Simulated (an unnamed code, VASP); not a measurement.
## C (Diamond): VASP beside the unnamed code

Wanted: the spread between two codes on one cell, functional and k mesh. The cell is taken from a series of VASP runs on this material, whose earlier steps may have relaxed, scaled or displaced it; both programs get it as it stands.

Program: the unnamed code. Level of theory: plane waves, with VASP 6.6.1 beside it; band structure at r2SCAN and single point at r2SCAN. Results are calculated unless marked as measured.

### 1. Starting point

The structure is cubic, space group Fd-3m (No. 227). Conventional cell: a = 3.563 Å, b = 3.563 Å, c = 3.563 Å, α = 90.00°, β = 90.00°, γ = 90.00°. Nearest to C lie 4 C at 1.54 Å.

Structure file:

```xyz
2
Lattice="0.0000 1.7816 1.7816 1.7816 0.0000 1.7816 1.7816 1.7816 0.0000" Properties=species:S:1:pos:R:3 pbc="T T T"
C     0.0000    0.0000    0.0000
C     0.8908    0.8908    0.8908
```

### 2. VASP: band structure, r2SCAN

The same path points are solved in both programs, so levels can be compared one by one.

Lines of VASP's logs that name or quote its potential files are left out.

INCAR

```
SYSTEM = C
PREC = Accurate
ENCUT = 520
EDIFF = 1E-06
NELM = 100
ISMEAR = 0
SIGMA = 0.05
LREAL = .FALSE.
ALGO = Normal
METAGGA = R2SCAN
LASPH = .TRUE.
NBANDS = 16
LORBIT = 11
LWAVE = .FALSE.
LCHARG = .FALSE.
KPAR = 2
```

POSCAR

```
C
1.0
    0.0000000000      1.7815621285      1.7815621285
    1.7815621285      0.0000000000      1.7815621285
    1.7815621285      1.7815621285      0.0000000000
C
2
Direct
    0.0000000000      0.0000000000      0.0000000000
    0.2500000000      0.2500000000      0.2500000000
```

KPOINTS

```
Automatic mesh
0
Gamma
9 9 9
0 0 0
```

KPOINTS_OPT

```
Line mode
16
Line-mode
Reciprocal
  0.00000000   0.00000000   0.00000000 GAMMA
  0.50000000   0.00000000   0.50000000 X

  0.50000000   0.00000000   0.50000000 X
  0.50000000   0.25000000   0.75000000 W

  0.50000000   0.25000000   0.75000000 W
  0.37500000   0.37500000   0.75000000 K

  0.37500000   0.37500000   0.75000000 K
  0.00000000   0.00000000   0.00000000 GAMMA

  0.00000000   0.00000000   0.00000000 GAMMA
  0.50000000   0.50000000   0.50000000 L

  0.50000000   0.50000000   0.50000000 L
  0.62500000   0.25000000   0.62500000 U

  0.62500000   0.25000000   0.62500000 U
  0.50000000   0.25000000   0.75000000 W

  0.50000000   0.25000000   0.75000000 W
  0.50000000   0.50000000   0.50000000 L

  0.50000000   0.50000000   0.50000000 L
  0.37500000   0.37500000   0.75000000 K

  0.62500000   0.25000000   0.62500000 U
  0.50000000   0.00000000   0.50000000 X
```

The projector-augmented-wave data sets are C (PBE family, release 64).

Started as:

```sh
mpirun -np 2 vasp_std
```

Numbers of over 12 decimals in the logs are rounded to 6 here.

The log of the run:

```text
[banner, memory and clock lines left out]
running    2 mpi-ranks, on    1 nodes
 distrk:  each k-point on    1 cores,    2 groups
 distr:  one band on    1 cores,    1 groups

 POSCAR found type information on POSCAR C
 POSCAR found :  1 types and       2 ions
|                                                                             |
|               ----> ADVICE to this user running VASP <----                  |
|                                                                             |
|     You enforced a specific xc type in the INCAR file but a different       |
|     [... a line on the potential file left out ...]
|     I HOPE YOU KNOW WHAT YOU ARE DOING!                                     |
|                                                                             |

 LDA part: xc-table for (None), standard interpolation
 POSCAR, INCAR and KPOINTS ok, starting setup
 FFT: planning ... GRIDC
 FFT: planning ... GRID_SOFT
 FFT: planning ... GRID
 WAVECAR not read
 entering main loop
       N       E                     dE             d eps       ncg     rms          rms(c)
DAV:   1    -0.303856033392E+00   -0.30386E+00   -0.46603E+03  1136   0.512E+02
DAV:   2    -0.216383416947E+02   -0.21334E+02   -0.20598E+02  1544   0.110E+02
DAV:   3    -0.219487260020E+02   -0.31038E+00   -0.31028E+00  1208   0.994E+00
DAV:   4    -0.219489477701E+02   -0.22177E-03   -0.22177E-03  1560   0.335E-01
DAV:   5    -0.219489479557E+02   -0.18559E-06   -0.18560E-06  1208   0.821E-03    0.515E+00
DAV:   6    -0.197535062190E+02    0.21954E+01   -0.19905E-01  1152   0.253E+00    0.387E+00
DAV:   7    -0.196555067119E+02    0.98000E-01   -0.17793E-01  1312   0.254E+00    0.743E-01
DAV:   8    -0.196567090327E+02   -0.12023E-02   -0.71363E-03  1360   0.519E-01    0.407E-01
DAV:   9    -0.196570967920E+02   -0.38776E-03   -0.16914E-04  1272   0.103E-01    0.200E-02
DAV:  10    -0.196570972504E+02   -0.45843E-06   -0.16044E-06  1424   0.880E-03
   1 F= -.19657097E+02 E0= -.19657097E+02  d E =-.373137E-18
 Start KPOINTS_OPT (optional k-point list driver)
k-point batch [1-35\160]
       N       E                     dE             ncg
DAV:   1     0.873914077034E+03   -0.12170E+05     1144
DAV:   2     0.923744120135E+02   -0.78154E+03     1472
DAV:   3     0.806196473853E+02   -0.11755E+02     1304
DAV:   4     0.806121954763E+02   -0.74519E-02     1472
DAV:   5     0.806121902213E+02   -0.52550E-05     1304
DAV:   6     0.806121902166E+02   -0.47136E-08     1144
[...]
k-point batch [141-160\160]
       N       E                     dE             ncg
DAV:   1     0.613971359738E+04   -0.92308E+04      640
DAV:   2     0.569306742757E+04   -0.44665E+03      880
DAV:   3     0.568670197670E+04   -0.63655E+01      736
DAV:   4     0.568669792228E+04   -0.40544E-02      888
DAV:   5     0.568669791934E+04   -0.29380E-05      736
DAV:   6     0.568669791934E+04   -0.23365E-08      704
```

From OUTCAR (step 2):

```text
ion  position               nearest neighbor table
   1  0.000  0.000  0.000-   2 1.54   2 1.54   2 1.54   2 1.54
   2  0.250  0.250  0.250-   1 1.54   1 1.54   1 1.54   1 1.54

  LATTYP: Found a face centered cubic cell.
 ALAT       =     3.5631242570

 Subroutine GETGRP returns: Found 48 space group operations
 (whereof 24 operations were pure point group operations)

The static configuration has the point symmetry T_d .
 The point group associated with its full space group is O_h .

 Found     35 irreducible k-points:

   k-points           NKPTS =     35   k-points in BZ     NKDIM =     35   number of bands    NBANDS=     16

   dimension x,y,z NGX =    20 NGY =   20 NGZ =   20
   dimension x,y,z NGXF=    40 NGYF=   40 NGZF=   40

   ENCUT  =  520.0 eV  38.22 Ry    6.18 a.u.   4.68  4.68  4.68*2*pi/ulx,y,z

   NELECT =       8.0000    total number of electrons

 k-points in reciprocal lattice and weights: Automatic mesh
   0.00000000  0.00000000  0.00000000       0.001
   0.11111111  0.00000000  0.00000000       0.011
   0.22222222  0.00000000  0.00000000       0.011
   0.33333333  0.00000000  0.00000000       0.011
   0.44444444  0.00000000  0.00000000       0.011
   0.11111111  0.11111111  0.00000000       0.008
   0.22222222  0.11111111  0.00000000       0.033
   0.33333333  0.11111111  0.00000000       0.033
   0.44444444  0.11111111  0.00000000       0.033
[...]
-0.33333333  0.44444444  0.11111111       0.033
  -0.33333333  0.44444444  0.22222222       0.033

 average (electrostatic) potential at core
       1 -47.4030       2 -47.4030

 E-fermi :  10.0456

 k-point     1 :       0.0000    0.0000    0.0000
  band No.  band energies     occupation
      1     -12.9806      2.00000
      2       9.7568      2.00000
      3       9.7568      2.00000
      4       9.7568      2.00000
      5      15.6010      0.00000
      6      15.6010      0.00000
      7      15.6010      0.00000
      8      23.6477      0.00000
      9      30.1913      0.00000
    ...

 k-point     2 :       0.1111    0.0000    0.0000
  band No.  band energies     occupation
      1     -12.6229      2.00000
      2       7.6137      2.00000
      3       9.1827      2.00000
      4       9.1827      2.00000
      5      16.3564      0.00000
      6      16.3564      0.00000
      7      16.7788      0.00000
      8      24.0049      0.00000
      9      30.7672      0.00000
    ...

 k-point     3 :       0.2222    0.0000    0.0000
  band No.  band energies     occupation
      1     -11.5590      2.00000
      2       3.7422      2.00000
      3       8.1368      2.00000
      4       8.1368      2.00000
      5      17.6820      0.00000
      6      17.6820      0.00000
      7      18.0645      0.00000
      8      24.9596      0.00000
      9      31.5976      0.00000
    ...

  Total        0.0043884      0.0043884      0.0043884      0.0000000      0.0000000      0.0000000
  in kB        0.6217052      0.6217052      0.6217052      0.0000000      0.0000000      0.0000000
  external PRESSURE =       0.6217052 kB  Pullay stress =       0.0000000 kB

  energy-cutoff  :      520.00
  volume of cell :       11.31
      direct lattice vectors                 reciprocal lattice vectors
     0.000000000  1.781562129  1.781562129    -0.280652576  0.280652576  0.280652576
     1.781562129  0.000000000  1.781562129     0.280652576 -0.280652576  0.280652576
     1.781562129  1.781562129  0.000000000     0.280652576  0.280652576 -0.280652576

 POSITION                                       TOTAL-FORCE (eV/Angst)
 -----------------------------------------------------------------------------------
      0.00000      0.00000      0.00000         0.000000      0.000000      0.000000
      0.89078      0.89078      0.89078        -0.000000     -0.000000     -0.000000
 -----------------------------------------------------------------------------------
    total drift:                                0.000000      0.000000      0.000000

  FREE ENERGIE OF THE ION-ELECTRON SYSTEM (eV)
  ---------------------------------------------------
  free  energy   TOTEN  =       -19.6570972504 eV

  energy  without entropy=      -19.6570972504  energy(sigma->0) =      -19.65709725

 total charge
# of ion       s       p       d       tot
------------------------------------------
    1        0.846   1.741   0.000   2.587
    2        0.846   1.741   0.000   2.587
--------------------------------------------------
tot          1.692   3.482   0.000   5.174

[... 3 further parts left out ...]
```

The run ends at a pressure of 0.06 GPa.

### 3. The unnamed code: band structure, r2SCAN

The unnamed code runs on its default PAW (the set named soft_2) files.

The same cell, functional, mesh and smearing now go to the unnamed code, which takes its cutoff from its data sets.

input.yaml

```yaml
crystal:
  lattice:
    - [0.0, 1.7815621285, 1.7815621285]
    - [1.7815621285, 0.0, 1.7815621285]
    - [1.7815621285, 1.7815621285, 0.0]
  atoms:
    - { symbol: C, position: [0.0, 0.0, 0.0] }
    - { symbol: C, position: [0.25, 0.25, 0.25] }
hamiltonian:
  xc: r2scan
  pseudopotentials: { kind: paw }
kpoints:
  mp_grid: { grid: [9, 9, 9] }
  band_path:
    path:
      - [0.0, 0.0, 0.0]
      - [0.16667, 0.0, 0.16667]
      - [0.33333, 0.0, 0.33333]
      - [0.36667, 0.0, 0.36667]
      - [0.5, 0.0, 0.5]
      - [0.5, 0.08333, 0.58333]
      - [0.5, 0.18333, 0.68333]
      - [0.5, 0.25, 0.75]
      - [0.45, 0.3, 0.75]
      - [0.40833, 0.34167, 0.75]
      - [0.35, 0.35, 0.7]
      - [0.225, 0.225, 0.45]
      - [0.075, 0.075, 0.15]
      - [0.03333, 0.03333, 0.03333]
      - [0.23333, 0.23333, 0.23333]
      - [0.4, 0.4, 0.4]
      - [0.51667, 0.46667, 0.51667]
      - [0.55833, 0.38333, 0.55833]
      - [0.60833, 0.28333, 0.60833]
      - [0.60833, 0.25, 0.64167]
      - [0.55833, 0.25, 0.69167]
      - [0.51667, 0.25, 0.73333]
      - [0.5, 0.3, 0.7]
      - [0.5, 0.38333, 0.61667]
      - [0.5, 0.48333, 0.51667]
      - [0.475, 0.475, 0.55]
      - [0.425, 0.425, 0.65]
      - [0.38333, 0.38333, 0.73333]
      - [0.59167, 0.18333, 0.59167]
      - [0.55, 0.1, 0.55]
      - [0.5, 0.0, 0.5]
    npoints: 1
scf:
  occupations: { method: gaussian, width: 0.05 }
  n_extra_bands: 7
output:
  forces: true
  stress: true
  eigenvalues: true
```

Started as:

```sh
dft run input.yaml --threads 2 --pin off --max-ram 4608MiB --backend cpu --events-out ev --progress --plain --runs-dir out
```

The log of the run:

```text
scf.n_extra_bands = 7 over 4 filled bands (N_el = 8.0): the run solves 11 bands
Engine: dft, aarch64-unknown-linux-gnu
Pseudopotentials: kind: paw
Pseudopotential: C, paw, valence charge 4, recommended cutoff 500 eV (meta_gga), C.paw
Functional definition: r2SCAN
  parameter k0 = 0.174
  parameter k1 = 0.065
  parameter a1 = 4.9479
  exchange = r2scan_x(k0 = k0, k1 = k1, a1 = a1)
  correlation = r2scan_c
Crystal: 2 atoms, lattice volume = 11.309 Å³
Basis set: ecut = 500 eV, 283 PW (Γ), exchange–correlation on 80×80×80 points (64 copies of the dense FFT grid, shifted against one another)
Bands: 11, of which v1, the nominal top of the filled ones, is band 4 counted from 1 (3 counted from 0)
Symmetry: 48 space group operations
Space group: Fd-3m (ITA 227), of the structure as read, at distance tolerance 2.2e-5 Å
k-points: 35 of 729
Non-local potential: C, projectors of the file, l = 0: 2, l = 1: 2, l = 2: 1
PAW form: soft (Blöchl's): semilocal exchange-correlation on the pseudo side does not see the compensation charge
PAW frozen core: C, regenerated for the run's functional (the file was generated under x = pbe(κ = 0.804, μ = 0.219515), c = pbe(β = 0.066725))
PAW one-centre angular grid: C, 302 points (default); XC on 239 of its mesh's 2573 points in the sphere
Initial density: superposition of atomic densities (neutral atoms: chi_scale 0, normalization atom), corrected by the library's trained network
Initial wavefunctions: pseudopotential atomic-orbital guess
Functional: x = r2scan, c = r2scan; τ floored in thin density (d = 2e-4 eV/Å³)
SCF iter   1: F=—  HF=-503.055098 eV  |F-HF|=—  |Δ(HF+E_count)|=         —  Δρ=8.87e-3  dr2=2.40e-3  dr2_τ=3.84e-1  ethr=1.77e-3  ⟨swp⟩=5.2  Hψ=2334  notcnv=0  defer=16
preconditioner: auto → none  [insulator: Δε(μ)=4.324 eV  Ē_g=26.482 eV  σ=0.050 eV  W_gap=1.00  n_scr=0 (ndim 8)  ℏωp=31.2 eV  f_vac=0.000  D(μ)=0.00/eV (n_scr^D=0)  ε∞_Penn≈2.4]
SCF iter   2: F=—  HF=-503.111108 eV  |F-HF|=—  |Δ(HF+E_count)|=   5.60e-2  Δρ=5.57e-3  dr2=9.66e-4  dr2_τ=5.90e-5  ethr=3.00e-5  ⟨swp⟩=2.1  Hψ=965  notcnv=0  defer=89
SCF iter   3: F=—  HF=-503.111139 eV  |F-HF|=—  |Δ(HF+E_count)|=   3.06e-5  Δρ=1.72e-3  dr2=9.89e-5  dr2_τ=1.44e-5  ethr=1.21e-5  ⟨swp⟩=2.0  Hψ=402  notcnv=0  defer=89
SCF iter   4: F=—  HF=-503.111172 eV  |F-HF|=—  |Δ(HF+E_count)|=   3.38e-5  Δρ=3.35e-4  dr2=3.76e-6  dr2_τ=2.60e-7  ethr=1.24e-6  ⟨swp⟩=1.2  Hψ=318  notcnv=0  defer=89
SCF iter   5: F=—  HF=-503.111174 eV  |F-HF|=—  |Δ(HF+E_count)|=   1.94e-6  Δρ=7.54e-5  dr2=1.91e-7  dr2_τ=2.32e-8  ethr=4.70e-8  ⟨swp⟩=1.7  Hψ=380  notcnv=0  defer=89
SCF iter   6: F=-503.111174 eV  HF=-503.111174 eV  |F-HF|=1.57e-10  |Δ(HF+E_count)|=   1.29e-7  Δρ=2.36e-6  dr2=1.62e-10  dr2_τ=3.93e-11  ethr=1.25e-9  ⟨swp⟩=8.3  Hψ=1989  notcnv=0
SCF 1 converged in 6 iterations: F = -503.111174 eV  dr2 = 1.62e-10
  greatest PAW one-centre occupation: 0.659 electrons in one spin orbital (limit 2), on the C atom at site 1 (counted from 0), in its partial waves of l = 0
NSCF: frozen V_eff on 31 k-points
SCF converged after 6 iterations
Free energy (F): -503.111174 eV
Harris-Foulkes:  -503.111174 eV  (|F-HF|=1.57e-10)
Internal energy: -503.111174 eV  (E = F + TS)
E sigma→0 (E₀):  -503.111174 eV
Fermi energy:    15.533185 eV
--- Per-component energies (eV) ---
  E_band       = 30.553889
  E_kinetic    = 184.352392
  E_local      = -120.923754  (includes V_loc(G=0)·N_el)
  E_nonlocal   = 52.556449
  E_hartree    = 26.638391
  E_xc         = -95.916986
  E_vxc        = -132.544565  (∫ρ·V_xc dr)
  E_paw        = -201.453664  (= ΣΔE_a)
  E_vpaw       = -13.157457  (= ΣTr[D̂ρ^β])
  E_aug_tail   = 0.000008  (compensation charges beyond the density's cutoff)
  E_vtau       = 6.994112  (kinetic-family band-sum trace: ∫τ·v_τ [+ j·A + Jᵃ·Aᵃ] dr)
  E_ewald      = -348.314463
  E_core_change = -0.049547  (= ΣΔE_core)
  E_smearing   = -0.000000  (= −TS)
  E_closure    = -0.000000  (closes the sum)
  Σ components = -503.111174   (vs F -503.111174, Δ=0.00e0)
--- Forces (eV/Å), atoms counted from 1 ---
  atom   1  C      0.00000000    -0.00000000    -0.00000000
  atom   2  C      0.00000000    -0.00000000    -0.00000000
  max |Σ_I F_I| component: 6.01e-17 eV/Å
--- Stress (GPa, compression-positive) ---
       -1.068349       0.000000       0.000000
        0.000000      -1.068349       0.000000
        0.000000      -0.000000      -1.068349
  P = ⅓ Tr σ = -1.0683 GPa (-10.683 kbar)
--- Band table (eV; the first three rows and the last of 35) ---
  k-point 0: bands = [-9.3713, 13.3436, 13.3436, 13.3436, 19.2323, 19.2323, 19.2323, 27.1896, ... 3 higher]
  k-point 1: bands = [-9.0140, 11.2090, 12.7730, 12.7730, 19.9838, 19.9838, 20.3967, 27.5524, ... 3 higher]
  k-point 2: bands = [-7.9510, 7.3429, 11.7301, 11.7301, 21.3068, 21.3068, 21.6650, 28.5252, ... 3 higher]
  k-point 34: bands = [-0.7826, 1.5468, 4.2749, 5.6396, 23.8323, 24.0335, 25.9354, 28.1971, ... 3 higher]
```

Wall time 0.79 s (2 threads of Arm Neoverse V1, shared host); peak memory 0.27 GiB.

### 4. Comparison

Known differences besides the potentials themselves: VASP keeps PBE cores, the unnamed code makes them for the functional; the cutoff is 500 eV in the unnamed code and 520 eV in VASP. Total energies have different zeros and are not compared.

Both answers:

| quantity | unnamed code | VASP | difference |
| --- | --- | --- | --- |
| pressure (GPa) | -1.07 | 0.06 | -1.13 |
| pressure without the unnamed code's Pulay correction (GPa) | -1.14 | 0.06 | -1.21 |
| gap over the path points (eV) | 4.356 | 4.327 | +0.029 |

Levels at points of the path, from each program's valence-band top (eV; 3 filled, then empty):

| k (reciprocal lattice) | unnamed code | VASP |
| --- | --- | --- |
| 0.000 0.000 0.000 | 0.00 0.00 0.00 5.89 5.89 5.89 | 0.00 0.00 0.00 5.84 5.84 5.84 |
| 0.167 0.000 0.167 | -2.73 -2.73 -2.43 5.19 9.56 9.56 | -2.74 -2.74 -2.44 5.15 9.53 9.53 |
| 0.333 0.000 0.333 | -7.71 -5.62 -5.62 4.38 8.15 14.95 | -7.72 -5.64 -5.64 4.35 8.14 14.93 |
| 0.367 0.000 0.367 | -8.90 -6.00 -6.00 4.36 7.29 15.90 | -8.91 -6.01 -6.01 4.33 7.28 15.87 |
| 0.500 0.000 0.500 | -13.59 -6.67 -6.67 5.03 5.03 17.95 | -13.61 -6.68 -6.68 5.00 5.00 17.92 |
| 0.500 0.083 0.583 | -13.43 -7.20 -7.20 6.08 6.08 17.36 | -13.45 -7.21 -7.21 6.06 6.06 17.34 |
| 0.500 0.183 0.683 | -12.98 -8.38 -8.38 9.30 9.30 14.84 | -12.99 -8.40 -8.40 9.28 9.28 14.83 |
| 0.500 0.250 0.750 | -12.81 -8.72 -8.72 11.29 11.29 12.96 | -12.83 -8.74 -8.74 11.27 11.27 12.95 |
| 0.450 0.300 0.750 | -12.45 -9.37 -7.37 8.59 11.48 13.91 | -12.46 -9.39 -7.38 8.58 11.47 13.89 |
| 0.408 0.342 0.750 | -12.48 -9.68 -6.09 6.58 11.38 14.93 | -12.49 -9.70 -6.11 6.56 11.37 14.90 |

Among the levels compared at these points, filled levels agree within 19 meV and empty ones within 45 meV. The unnamed code's pressure holds a Pulay correction of 0.08 GPa; VASP's holds none.

### 5. What the set-up changes

Further runs change the set-up of one program: the unnamed code's method, potentials or start, or VASP's data sets, cutoff or form of LDA. The table gives the unnamed code less VASP for each quantity, since a change that brings one quantity closer may part another.

| run | pressure (GPa) | gap over the path points (eV) | pressure without the unnamed code's Pulay correction (GPa) |
| --- | --- | --- | --- |
| as above | -1.1 | 0.029 | -1.2 |
| cores kept as stored | -1.4 | 0.033 | -1.5 |
| unnamed code's all-electron LAPW method | -1.3 | 0.025 |  |
| unnamed code's larger PAW set (cutoff 800 eV) | -1.3 | 0.025 | -1.6 |
| norm-conserving potentials (cutoff 1200 eV) | -1.3 | 0.037 |  |

Wall times of the further runs, in the table's order: the unnamed code 0.77 s, the unnamed code 3.1 s, the unnamed code 1.4 s and the unnamed code 2 s, on 2 threads of Arm Neoverse V1, shared host.

[end of part 1 of 2]

[Lines on the potential files, build, host, timing and source positions are cut from VASP's logs without a mark.]

[Logs are printed without paths, hosts, clocks, repeated set-up lines and the standing remarks that a program may print on its own settings, such as how far it seeks lower states.]

[Hosts, paths, dates, database ids (printed as entryN), source tags and the programs' standing remarks are cut or masked in the printed files.]
